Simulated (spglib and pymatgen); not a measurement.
# Ho₂Ti₂O₇: one structure

```cif
data_Ho16O56Ti16
_chemical_formula_sum 'Ho16 Ti16 O56'
_space_group_name_H-M_alt 'Fd-3m :1'
_space_group_IT_number 227
_space_group_name_Hall 'F 4d 2 3 -1d'
_cell_length_a 10.06587
_cell_length_b 10.06587
_cell_length_c 10.06587
_cell_angle_alpha 90.000
_cell_angle_beta 90.000
_cell_angle_gamma 90.000
loop_
_atom_site_label
_atom_site_type_symbol
_atom_site_symmetry_multiplicity
_atom_site_Wyckoff_symbol
_atom_site_fract_x
_atom_site_fract_y
_atom_site_fract_z
_atom_site_occupancy
Ho1 Ho 16 d 0.62500 0.62500 0.62500 1
Ti1 Ti 16 c 0.12500 0.12500 0.12500 1
O1 O 48 f 0.00000 0.00000 0.20589 1
O2 O 8 b 0.50000 0.50000 0.50000 1
```

Q: Treat the ions as point charges Ho +3, Ti +4, O -2: what are the Madelung potentials and the lattice sum per formula unit?

A: Ewald energy -443.69 eV per Ho2Ti2O7 (-42809 kJ/mol). Potentials: Ho (16d) -31.44 V, Ti (16c) -45.34 V, O (48f) 24.15 V, O (8b) 23.13 V (zero of potential: the cell average). This is the point-charge term alone, without repulsion, polarisation or covalency.

The structure is the DFT-relaxed one (GGA, GGA+U or r2SCAN) of Materials Project entry mp-33948. Worked out with spglib and pymatgen to 0.01 Å.
